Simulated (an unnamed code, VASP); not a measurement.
**Cross-check of HfO2 between VASP and the unnamed code**

One calculation is typed for both programs; each brings its own data sets and cutoff. How far apart do they land? The cell is taken from a series of VASP runs on this material, whose earlier steps may have relaxed, scaled or displaced it; both programs get it as it stands.

Calculated with the unnamed code; plane waves, with VASP 6.6.1 beside it; relaxation of cell and atoms at r2SCAN.

## (1) The structure

Symmetry: Fm-3m, No. 225, cubic system. Conventional cell: a = 5.032 Å, b = 5.032 Å, c = 5.032 Å, α = 90.00°, β = 90.00°, γ = 90.00°. Nearest to Hf lie 8 O at 2.18 Å. Nearest to O lie 4 Hf at 2.18 Å. Farther neighbours and most contacts between anions are not listed.

Coordinates:

```cif
data_structure
_symmetry_space_group_name_H-M 'Fm-3m'
_symmetry_Int_Tables_number 225
_cell_length_a 5.0320
_cell_length_b 5.0320
_cell_length_c 5.0320
_cell_angle_alpha 90.000
_cell_angle_beta 90.000
_cell_angle_gamma 90.000
_cell_volume 127.42
loop_
_atom_site_label
_atom_site_type_symbol
_atom_site_symmetry_multiplicity
_atom_site_Wyckoff_symbol
_atom_site_fract_x
_atom_site_fract_y
_atom_site_fract_z
_atom_site_occupancy
Hf1 Hf 4 a 0.00000 0.00000 0.00000 1
O1 O 8 c 0.25000 0.25000 0.75000 1
```

## (2) the unnamed code: relaxation of cell and atoms, r2SCAN

The unnamed code runs on its default PAW (the set named soft_2) files.

The relaxed volume is the usual yardstick between codes: its relative difference is about their pressure difference at one cell divided by the bulk modulus.

Input file input.yaml:

```yaml
crystal:
  lattice:
    - [0.0, 2.5160144493, 2.5160144493]
    - [2.5160144493, 0.0, 2.5160144493]
    - [2.5160144493, 2.5160144493, 0.0]
  atoms:
    - { symbol: Hf, position: [0.0, 0.0, 0.0] }
    - { symbol: O, position: [0.75, 0.75, 0.75] }
    - { symbol: O, position: [0.25, 0.25, 0.25] }
hamiltonian:
  xc: r2scan
  pseudopotentials: { kind: paw }
kpoints:
  mp_grid: { grid: [8, 8, 8] }
scf:
  occupations: { method: gaussian, width: 0.03 }
relax:
  f_tol: 0.01
  max_steps: 60
  cell: { stress_tol: 0.05 }
output:
  forces: true
  stress: true
```

Started as:

```bash
$ dft run input.yaml --threads 4 --pin off --max-ram 9216MiB --backend cpu --events-out ev --progress --plain --runs-dir out
```

Numbers of over 12 decimals in the logs are rounded to 6 here.

The log of the run:

```text
Engine: dft, aarch64-unknown-linux-gnu
Pseudopotentials: kind: paw
Pseudopotential: Hf, paw, valence charge 26, recommended cutoff 500 eV (meta_gga), Hf.paw
Pseudopotential: O, paw, valence charge 6, recommended cutoff 500 eV (meta_gga), O.paw
Functional definition: r2SCAN
  parameter k0 = 0.174
  parameter k1 = 0.065
  parameter a1 = 4.9479
  exchange = r2scan_x(k0 = k0, k1 = k1, a1 = a1)
  correlation = r2scan_c
Crystal: 3 atoms, lattice volume = 31.854 Å³
Basis set: ecut = 500 eV, 869 PW (Γ), exchange–correlation on 108×108×108 points (64 copies of the dense FFT grid, shifted against one another)
Bands: 23, of which v1, the nominal top of the filled ones, is band 19 counted from 1 (18 counted from 0)
Symmetry: 48 space group operations
Space group: Fm-3m (ITA 225), of the structure as read, at distance tolerance 3.2e-5 Å
k-points: 29 of 512
Non-local potential: Hf, projectors of the file, l = 0: 3, l = 1: 2, l = 2: 2, l = 3: 3
Non-local potential: O, projectors of the file, l = 0: 2, l = 1: 2, l = 2: 1
PAW form: soft (Blöchl's): semilocal exchange-correlation on the pseudo side does not see the compensation charge
PAW frozen core: Hf, regenerated for the run's functional (the file was generated under x = pbe(κ = 0.804, μ = 0.219515), c = pbe(β = 0.066725))
PAW frozen core: O, regenerated for the run's functional (the file was generated under x = pbe(κ = 0.804, μ = 0.219515), c = pbe(β = 0.066725))
PAW one-centre angular grid: Hf, 974 points (default); XC on 160 Gauss nodes
PAW one-centre angular grid: O, 302 points (default); XC on 160 Gauss nodes
Initial density: superposition of atomic densities (neutral atoms: chi_scale 0, normalization atom), corrected by the library's trained network
Initial wavefunctions: pseudopotential atomic-orbital guess
Functional: x = r2scan, c = r2scan; τ floored in thin density (d = 2e-4 eV/Å³)
SCF iter   1: F=—  HF=-16876.119273 eV  |F-HF|=—  |Δ(HF+E_count)|=         —  Δρ=1.18e-2  dr2=3.98e-2  dr2_τ=2.32e-1  ethr=1.77e-3  ⟨swp⟩=5.3  Hψ=2522  notcnv=0
preconditioner: auto → none  [insulator: Δε(μ)=4.506 eV  Ē_g=19.422 eV  σ=0.030 eV  W_gap=1.00  n_scr=14 (ndim 8)  ℏωp=39.5 eV  f_vac=0.057  D(μ)=0.00/eV (n_scr^D=0)  ε∞_Penn≈5.1]
SCF iter   2: F=—  HF=-16876.183476 eV  |F-HF|=—  |Δ(HF+E_count)|=   6.42e-2  Δρ=5.97e-3  dr2=3.32e-3  dr2_τ=2.33e-3  ethr=1.05e-4  ⟨swp⟩=2.7  Hψ=1595  notcnv=0
SCF iter   3: F=—  HF=-16876.183590 eV  |F-HF|=—  |Δ(HF+E_count)|=   1.14e-4  Δρ=2.52e-3  dr2=8.54e-4  dr2_τ=1.33e-4  ethr=8.73e-6  ⟨swp⟩=2.0  Hψ=1193  notcnv=0
SCF iter   4: F=—  HF=-16876.183805 eV  |F-HF|=—  |Δ(HF+E_count)|=   2.15e-4  Δρ=1.12e-3  dr2=2.34e-4  dr2_τ=4.14e-5  ethr=2.25e-6  ⟨swp⟩=2.2  Hψ=1117  notcnv=0
SCF iter   5: F=—  HF=-16876.183735 eV  |F-HF|=—  |Δ(HF+E_count)|=   6.99e-5  Δρ=2.40e-4  dr2=1.54e-5  dr2_τ=1.29e-6  ethr=6.17e-7  ⟨swp⟩=2.0  Hψ=1047  notcnv=0
SCF iter   6: F=—  HF=-16876.183742 eV  |F-HF|=—  |Δ(HF+E_count)|=   7.25e-6  Δρ=7.65e-5  dr2=1.71e-6  dr2_τ=1.58e-7  ethr=4.04e-8  ⟨swp⟩=2.0  Hψ=1093  notcnv=0
SCF iter   7: F=-16876.183742 eV  HF=-16876.183742 eV  |F-HF|=1.65e-8  |Δ(HF+E_count)|=   2.13e-7  Δρ=1.29e-5  dr2=3.74e-8  dr2_τ=3.33e-9  ethr=2.63e-10  ⟨swp⟩=3.3  Hψ=2849  notcnv=0
SCF 1 converged in 7 iterations: F = -16876.183742 eV  dr2 = 3.74e-8
  greatest PAW one-centre occupation: 0.999 electrons in one spin orbital (limit 2), on the Hf atom at site 0 (counted from 0), in its partial waves of l = 3
relax step   1: F+E_penalty+E_count = -16876.18374162 eV  Δ(F+E_penalty+E_count) = +0.000e0 eV  max|allowed force component| = 2.506e-18 eV/Å  Δτ_max = 0.0000 Å  P = +4.399 GPa  Ω = 31.854 Å³  (7 SCF iters, dr2 threshold 1.00e-7 eV, accepted)
[...]
relax step   2: F+E_penalty+E_count = -16876.19005002 eV  Δ(F+E_penalty+E_count) = -6.308e-3 eV  max|allowed force component| = 3.662e-18 eV/Å  Δτ_max = 0.0000 Å  P = -0.721 GPa  Ω = 32.447 Å³  energy of the carried Pulay correction = -3.469e-4 eV  (5 SCF iters, dr2 threshold 3.00e-7 eV, accepted)
[...]
relax step   3: F+E_penalty+E_count = -16876.19029359 eV  Δ(F+E_penalty+E_count) = -2.436e-4 eV  max|allowed force component| = 1.253e-17 eV/Å  Δτ_max = 0.0000 Å  P = -0.016 GPa  Ω = 32.362 Å³  energy of the carried Pulay correction = -2.977e-4 eV  (4 SCF iters, dr2 threshold 3.00e-7 eV, accepted)
[...]
relax step   4: F+E_penalty+E_count = -16876.19058683 eV  Δ(F+E_penalty+E_count) = -2.932e-4 eV  max|allowed force component| = 1.214e-17 eV/Å  Δτ_max = 0.0000 Å  P = -0.025 GPa  Ω = 32.362 Å³  stress off target by 2.55e-2 GPa  SCF on the basis re-selected at this cell (its energy is not comparable with the rows above)  (6 SCF iters)
basis re-selected at this cell: Δ(F+E_penalty+E_count) = -2.932e-4 eV, ΔP = -0.010 GPa vs the last step (what re-selecting the basis moved, of the pressure what is left beyond the Pulay correction that the steps carried, after the strain that the cell walked since its last selection, with what the two solves' SCF thresholds leave and, on support functions, any second-order correction that the steps lacked; it is no m [...]
SCF converged after 6 iterations
Free energy (F): -16876.190587 eV
Harris-Foulkes:  -16876.190587 eV  (|F-HF|=0.00e0)
Internal energy: -16876.190587 eV  (E = F + TS)
E sigma→0 (E₀):  -16876.190587 eV
Fermi energy:    17.983558 eV
--- Per-component energies (eV) ---
  E_band       = 30.721385
  E_kinetic    = 774.927675
  E_local      = -5718.458320  (includes V_loc(G=0)·N_el)
  E_nonlocal   = -1152.544214
  E_hartree    = 2626.845720
  E_xc         = -431.122999
  E_vxc        = -505.349665  (∫ρ·V_xc dr)
  E_paw        = -7271.102193  (= ΣΔE_a)
  E_vpaw       = 1350.918298  (= ΣTr[D̂ρ^β])
  E_aug_tail   = 0.002127  (compensation charges beyond the density's cutoff)
  E_vtau       = 27.533973  (kinetic-family band-sum trace: ∫τ·v_τ [+ j·A + Jᵃ·Aᵃ] dr)
  E_ewald      = -5704.996022
  E_core_change = 0.257640  (= ΣΔE_core)
  E_smearing   = -0.000000  (= −TS)
  E_closure    = 0.000000  (closes the sum)
  Σ components = -16876.190587   (vs F -16876.190587, Δ=0.00e0)
--- Forces (eV/Å), atoms counted from 1 ---
  atom   1  Hf    -0.00000000     0.00000000     0.00000000
  atom   2  O      0.00000000    -0.00000000     0.00000000
  atom   3  O     -0.00000000     0.00000000    -0.00000000
  max |Σ_I F_I| component: 5.20e-18 eV/Å
--- Stress (GPa, compression-positive) ---
       -0.025485      -0.000000      -0.000000
       -0.000000      -0.025485      -0.000000
       -0.000000      -0.000000      -0.025485
  P = ⅓ Tr σ = -0.0255 GPa (-0.255 kbar)
--- Relaxed structure (3 steps of the walk, 3 accepted, 1 SCFs on fresh bases) ---
  F+E_penalty+E_count = -16876.19058683 eV   max|allowed force component| = 1.214e-17 eV/Å   (the final SCF, on the basis selected at the relaxed cell)
  cell:  # Å, volume = 32.3620 Å³
    - [0, 2.529307, 2.529307]
    - [2.529307, 0, 2.529307]
    - [2.529307, 2.529307, 0]
  atoms:
    - { symbol: Hf, position: [0, 0, 0] }
    - { symbol: O, position: [0.750000, 0.750000, 0.750000] }
    - { symbol: O, position: [0.250000, 0.250000, 0.250000] }
```

The job ended after 6.3 s (4 threads of Arm Neoverse N1, shared host; peak memory 0.42 GiB; 22 s of CPU time).

## (3) VASP: relaxation of cell and atoms, r2SCAN

The same cell, functional, mesh and smearing now go to VASP, with its own data sets and cutoff.

Lines of VASP's logs that name or quote its potential files are left out.

Input file INCAR:

```
SYSTEM = HfO2
PREC = Accurate
ENCUT = 560
EDIFF = 1E-07
NELM = 100
ISMEAR = 0
SIGMA = 0.03
LREAL = .FALSE.
ALGO = Normal
METAGGA = R2SCAN
LASPH = .TRUE.
NBANDS = 17
LORBIT = 11
LWAVE = .FALSE.
LCHARG = .FALSE.
KPAR = 4
IBRION = 2
NSW = 50
ISIF = 3
EDIFFG = -0.002
```

Input file POSCAR:

```
HfO2
1.0
    0.0000000000      2.5160144493      2.5160144493
    2.5160144493      0.0000000000      2.5160144493
    2.5160144493      2.5160144493      0.0000000000
Hf O
1 2
Direct
    0.0000000000      0.0000000000      0.0000000000
    0.7500000000      0.7500000000      0.7500000000
    0.2500000000      0.2500000000      0.2500000000
```

Input file KPOINTS:

```
Automatic mesh
0
Gamma
8 8 8
0 0 0
```

Potentials, in the order of the species: Hf_pv and O (PBE family, release 64).

Started as:

```bash
$ mpirun -np 4 vasp_std
```

The log of the run:

```text
[banner, memory and clock lines left out]
running    4 mpi-ranks, on    1 nodes
 distrk:  each k-point on    1 cores,    4 groups
 distr:  one band on    1 cores,    1 groups

 POSCAR found type information on POSCAR HfO
 POSCAR found :  2 types and       3 ions
|                                                                             |
|               ----> ADVICE to this user running VASP <----                  |
|                                                                             |
|     You enforced a specific xc type in the INCAR file but a different       |
|     [... a line on the potential file left out ...]
|     I HOPE YOU KNOW WHAT YOU ARE DOING!                                     |
|                                                                             |

 LDA part: xc-table for (None), standard interpolation
 POSCAR, INCAR and KPOINTS ok, starting setup
 FFT: planning ... GRIDC
 FFT: planning ... GRID_SOFT
 FFT: planning ... GRID
 WAVECAR not read
 entering main loop
       N       E                     dE             d eps       ncg     rms          rms(c)
DAV:   1     0.585619477116E+02    0.58562E+02   -0.13870E+04   986   0.140E+03
DAV:   2    -0.765518399470E+02   -0.13511E+03   -0.13091E+03  1282   0.317E+02
DAV:   3    -0.805839687708E+02   -0.40321E+01   -0.40216E+01  1192   0.501E+01
DAV:   4    -0.806071581172E+02   -0.23189E-01   -0.23181E-01  1264   0.405E+00
DAV:   5    -0.806073283489E+02   -0.17023E-03   -0.17021E-03  1137   0.321E-01    0.540E+01
DAV:   6    -0.683664159392E+02    0.12241E+02   -0.13671E+01  1015   0.298E+01    0.405E+01
DAV:   7    -0.685524793125E+02   -0.18606E+00   -0.16301E+00  1215   0.984E+00    0.262E+01
DAV:   8    -0.686529112067E+02   -0.10043E+00   -0.10660E+00  1026   0.796E+00    0.139E+01
DAV:   9    -0.685588643183E+02    0.94047E-01   -0.59380E-01  1008   0.536E+00    0.205E+00
DAV:  10    -0.685552068495E+02    0.36575E-02   -0.20153E-02  1101   0.111E+00    0.907E-01
DAV:  11    -0.685551868808E+02    0.19969E-04   -0.61160E-04  1326   0.238E-01    0.262E-01
DAV:  12    -0.685551922630E+02   -0.53822E-05   -0.14713E-05  1176   0.354E-02    0.104E-01
DAV:  13    -0.685551982999E+02   -0.60369E-05   -0.60207E-06  1077   0.192E-02    0.597E-03
DAV:  14    -0.685551981038E+02    0.19612E-06   -0.13357E-07  1008   0.319E-03    0.390E-03
DAV:  15    -0.685551982744E+02   -0.17062E-06   -0.49786E-08   564   0.165E-03    0.628E-04
DAV:  16    -0.685551982403E+02    0.34158E-07   -0.82821E-09   556   0.664E-04
   1 F= -.68555198E+02 E0= -.68555198E+02  d E =-.685552E+02
[...]
2 F= -.68555202E+02 E0= -.68555202E+02  d E =-.417031E-05
[...]
3 F= -.68555210E+02 E0= -.68555210E+02  d E =-.116712E-04
 curvature:  -0.16 expect dE=-0.239E-05 dE for cont linesearch -0.239E-05
 ZBRENT: interpolating
 opt :   0.3626  next Energy=   -68.555213 (dE=-0.144E-04)
 bond charge predicted
       N       E                     dE             d eps       ncg     rms          rms(c)
DAV:   1    -0.685552219390E+02   -0.12046E-04   -0.24480E-04  1010   0.140E-01    0.536E-02
DAV:   2    -0.685552115239E+02    0.10415E-04   -0.33121E-05  1022   0.423E-02    0.158E-02
DAV:   3    -0.685552094656E+02    0.20583E-05   -0.13859E-06  1019   0.104E-02    0.881E-03
DAV:   4    -0.685552085329E+02    0.93273E-06   -0.88052E-07  1102   0.753E-03    0.727E-03
DAV:   5    -0.685552085494E+02   -0.16540E-07   -0.29058E-08   515   0.148E-03
   4 F= -.68555209E+02 E0= -.68555209E+02  d E =-.103092E-04
 curvature:  -0.18 expect dE=-0.349E-09 dE for cont linesearch -0.349E-09
 trial: gam= 0.00000 g(F)=  0.208E-47 g(S)=  0.193E-08 ort =-0.231E-06 (trialstep = 0.873E+00)
 search vector abs. value=  0.203E-08
 reached required accuracy - stopping structural energy minimisation
```

OUTCAR, selected parts (step 3):

```text
ion  position               nearest neighbor table
   1  0.000  0.000  0.000-   2 2.18   2 2.18   2 2.18   2 2.18   3 2.18   3 2.18   3 2.18   3 2.18

  LATTYP: Found a face centered cubic cell.
 ALAT       =     5.0320288986

 Subroutine GETGRP returns: Found 48 space group operations
 (whereof 48 operations were pure point group operations)

The static configuration has the point symmetry O_h .

 Found     29 irreducible k-points:

   k-points           NKPTS =     29   k-points in BZ     NKDIM =     29   number of bands    NBANDS=     17

   dimension x,y,z NGX =    28 NGY =   28 NGZ =   28
   dimension x,y,z NGXF=    56 NGYF=   56 NGZF=   56

   ENCUT  =  560.0 eV  41.16 Ry    6.42 a.u.   6.87  6.87  6.87*2*pi/ulx,y,z

   NELECT =      22.0000    total number of electrons

 k-points in reciprocal lattice and weights: Automatic mesh
   0.00000000  0.00000000  0.00000000       0.002
   0.12500000  0.00000000  0.00000000       0.016
   0.25000000  0.00000000  0.00000000       0.016
   0.37500000  0.00000000  0.00000000       0.016
   0.50000000  0.00000000  0.00000000       0.008
   0.12500000  0.12500000  0.00000000       0.012
   0.25000000  0.12500000  0.00000000       0.047
   0.37500000  0.12500000  0.00000000       0.047
   0.50000000  0.12500000  0.00000000       0.047
[...]
-0.37500000  0.50000000  0.12500000       0.023
  -0.25000000  0.50000000  0.25000000       0.012

 average (electrostatic) potential at core
       1 -42.9228       2 -73.1132       3 -73.1132

 E-fermi :   4.3378

 k-point     1 :       0.0000    0.0000    0.0000
  band No.  band energies     occupation
    ...
      7      -1.4822      2.00000
      8      -1.4822      2.00000
      9       3.4516      2.00000
     10       3.4516      2.00000
     11       3.4516      2.00000
     12       8.5622      0.00000
     13       8.5622      0.00000
     14      10.7471      0.00000
     15      15.3874      0.00000
     16      15.3874      0.00000
    ...

 k-point     2 :       0.1250    0.0000    0.0000
  band No.  band energies     occupation
    ...
      7      -1.3248      2.00000
      8      -1.0480      2.00000
      9       3.0004      2.00000
     10       3.1690      2.00000
     11       3.1690      2.00000
     12       8.8507      0.00000
     13       8.8507      0.00000
     14      11.3430      0.00000
     15      14.6425      0.00000
     16      15.0978      0.00000
    ...

 k-point     3 :       0.2500    0.0000    0.0000
  band No.  band energies     occupation
    ...
      7      -0.9341      2.00000
      8      -0.0387      2.00000
      9       2.0910      2.00000
     10       2.6381      2.00000
     11       2.6381      2.00000
     12       9.2866      0.00000
     13       9.2866      0.00000
     14      11.8333      0.00000
     15      14.2133      0.00000
     16      14.5903      0.00000
    ...

  Total       -0.0001998     -0.0001998     -0.0001998      0.0000000      0.0000000     -0.0000000
  in kB       -0.0100476     -0.0100476     -0.0100476      0.0000000      0.0000000     -0.0000000
  external PRESSURE =      -0.0100476 kB  Pullay stress =       0.0000000 kB

  energy-cutoff  :      560.00
  volume of cell :       31.87
      direct lattice vectors                 reciprocal lattice vectors
    -0.000000000  2.516365829  2.516365829    -0.198699249  0.198699249  0.198699249
     2.516365829 -0.000000000  2.516365829     0.198699249 -0.198699249  0.198699249
     2.516365829  2.516365829  0.000000000     0.198699249  0.198699249 -0.198699249

 POSITION                                       TOTAL-FORCE (eV/Angst)
 -----------------------------------------------------------------------------------
      0.00000      0.00000      0.00000         0.000000      0.000000      0.000000
      3.77455      3.77455      3.77455        -0.000000     -0.000000     -0.000000
      1.25818      1.25818      1.25818         0.000000      0.000000      0.000000
 -----------------------------------------------------------------------------------
    total drift:                                0.000000      0.000000      0.000000

  FREE ENERGIE OF THE ION-ELECTRON SYSTEM (eV)
  ---------------------------------------------------
  free  energy   TOTEN  =       -68.5552085494 eV

  energy  without entropy=      -68.5552085494  energy(sigma->0) =      -68.55520855

 reached required accuracy - stopping structural energy minimisation

 total charge
# of ion       s       p       d       tot
------------------------------------------
    1        0.302   6.596   1.353   8.250
    2        1.566   3.596   0.000   5.162
    3        1.566   3.596   0.000   5.162
--------------------------------------------------
tot          3.433  13.788   1.353  18.574

[... 3 further parts left out ...]
```

CONTCAR:

```
HfO2
   1.00000000000000
    -0.0000000000000000    2.5163658292692088    2.5163658292692088
     2.5163658292692088   -0.0000000000000000    2.5163658292692088
     2.5163658292692088    2.5163658292692088    0.0000000000000000
  Hf              O
     1     2
Direct
     0.0000000000000000    0.0000000000000000    0.0000000000000000
     0.7500000000000000    0.7500000000000000    0.7500000000000000
     0.2500000000000000    0.2500000000000000    0.2500000000000000
```

Harder data sets than Hf_pv exist (the GW ones), and pressures, volumes and forces can shift noticeably with them. The run keeps the 48 symmetry operations of its start, so it cannot find a distortion of lower symmetry.

## (4) Comparison

Known differences besides the potentials themselves: VASP keeps PBE cores, the unnamed code makes them for the functional; both relaxations stop at a tolerance, which leaves soft axes loose, and VASP keeps its plane-wave basis; the data sets hold 38 valence electrons in the unnamed code (default PAW (the set named soft_2) files) and 22 in VASP; the cutoff is 500 eV in the unnamed code and 560 eV in VASP; the unnamed code adds a Pulay correction to the stress that steers its cell, VASP none. Total energies have different zeros and are not compared.

The two programs side by side:

```
                                         quantity  unnamed  VASP  difference
                                      volume (Å³)   32.36  31.87     +1.55 %
edge a after relaxation, in the typed setting (Å)   3.577  3.559     +0.51 %
```

The walks stopped with -0.03 GPa left in the unnamed code and 0.00 GPa in VASP; each walk ends within a tolerance, so the volume difference is uncertain by about these residues over the bulk modulus, most in soft cells.

A further unnamed-code single point at VASP's end cell gives 4.28 GPa where VASP has 0.00 GPa.

## (5) Results

```json
{
  "difference in volume (relaxation of cell and atoms, r2SCAN)": "1.6 %"
}
```

**Reading.** The difference in volume is 1.6 % (relaxation of cell and atoms, r2SCAN), beyond the 1.2 % picked in this series as the mark of a large difference, as far as the stopping tolerances let one tell. A pressure difference of 4.28 GPa at VASP's end cell goes with 1.6 % of volume. How closely two codes agree says nothing of how well the functional describes the real material.

[Lines on the potential files, build, host, timing and source positions are cut from VASP's logs without a mark.]

[Logs are printed without paths, hosts, clocks, repeated set-up lines and the standing remarks that a program may print on its own settings, such as how far it seeks lower states.]

[Hosts, paths, dates, database ids (printed as entryN), source tags and the programs' standing remarks are cut or masked in the printed files.]
